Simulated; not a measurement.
Input and output of a self-consistent single point for InP (R3m, 2 atoms in the cell) (unnamed code).

Level of theory: LDA (PW92), default PAW files made with PBE (plane waves; the unnamed code).

```yaml
crystal:
  lattice:
    - [0.00000, 2.92619, 2.92619]
    - [2.92619, 0.00000, 2.92619]
    - [2.92619, 2.92619, 0.00000]
  atoms:
    - { symbol: In, position: [0.00493, 0.00493, 0.00493] }
    - { symbol: P, position: [0.25000, 0.25000, 0.25000] }
```

Reference input (self-consistent single point, DFT, LDA (PW92), plane waves, default PAW files made with PBE): basis.ecutwfc = 420 eV; kpoints.mp_grid.grid = 7 7 7; hamiltonian.xc = lda; hamiltonian.pseudopotentials = {kind: paw} (the program's default PAW files); scf.occupations.method = fermi_dirac; scf.occupations.width = 0.02 eV. This run's input differs from it in these lines:

Input for the unnamed code:
```diff
@@ -13,3 +13,3 @@
   mp_grid:
-    grid: [7, 7, 7]
+    grid: [10, 10, 10]
 hamiltonian:
```

Output (repeated stretches shortened):

```
SCF iter   1: F=—  HF=-6183.553227 eV  |F-HF|=—  |Δ(HF+E_count)|=         —  Δρ=8.20e-3  dr2=3.60e-2  ethr=1.77e-3  ⟨swp⟩=6.3  Hψ=10236  notcnv=0
all-band conjugate gradients solve this SCF's bands
preconditioner: auto → none
SCF iter   2: F=—  HF=-6183.540843 eV  |F-HF|=—  |Δ(HF+E_count)|=   1.24e-2  Δρ=2.78e-3  dr2=2.22e-3  ethr=2.00e-4  ⟨swp⟩=3.4  Hψ=3397  notcnv=0
SCF iter   3: F=—  HF=-6183.540281 eV  |F-HF|=—  |Δ(HF+E_count)|=   5.63e-4  Δρ=8.71e-4  dr2=3.86e-4  ethr=1.23e-5  ⟨swp⟩=2.1  Hψ=3036  notcnv=0
SCF iter   4: F=—  HF=-6183.540186 eV  |F-HF|=—  |Δ(HF+E_count)|=   9.50e-5  Δρ=2.85e-4  dr2=2.48e-5  ethr=2.15e-6  ⟨swp⟩=2.7  Hψ=2553  notcnv=0
SCF iter   5: F=—  HF=-6183.540185 eV  |F-HF|=—  |Δ(HF+E_count)|=   9.99e-7  Δρ=2.06e-5  dr2=2.16e-7  ethr=1.38e-7  ⟨swp⟩=2.4  Hψ=2046  notcnv=0
SCF iter   6: F=-6183.540185 eV  HF=-6183.540185 eV  |F-HF|=6.36e-9  |Δ(HF+E_count)|=   1.46e-8  Δρ=4.44e-6  dr2=9.39e-9  ethr=5.56e-10  ⟨swp⟩=7.1  Hψ=7913  notcnv=0
SCF 1 converged in 6 iterations: F = -6183.540185 eV  dr2 = 9.39e-9
Free energy (F): -6183.540185 eV
Internal energy: -6183.540185 eV  (E = F + TS)
E sigma→0 (E₀):  -6183.540185 eV
Entropy (-TS):   -0.000000 eV (-0.000 meV/atom)
Fermi energy:    7.085698 eV
--- Forces (eV/Å), atoms counted from 1 ---
  atom   1  In    -0.25206775    -0.25206775    -0.25206775
  atom   2  P      0.25206644     0.25206644     0.25206644
--- Stress (GPa, compression-positive) ---
       -0.838480       0.782747       0.782747
        0.782747      -0.838480       0.782747
        0.782747       0.782747      -0.838480
  P = ⅓ Tr σ = -0.8385 GPa (-8.385 kbar)
  The stress holds the Pulay correction. Without it, at fixed plane waves, as pw.x and ABINIT print it: P = -0.8748 GPa
```

The run converged in 6 iterations. Against the reference run the free energy falls by 2.8 meV/atom, the pressure moves little (-0.85 to -0.84 GPa), the largest force stays at 0.437 eV/Å and the gap on the mesh moves little (0.451 to 0.452 eV).

The starting cell has typed, rounded lattice constants, without a prior relaxation at this level. Its lattice was rescaled by up to half a per cent. One atom was moved a little off its site on purpose. The unnamed code's pressure includes its estimate of the finite-basis (Pulay) stress.
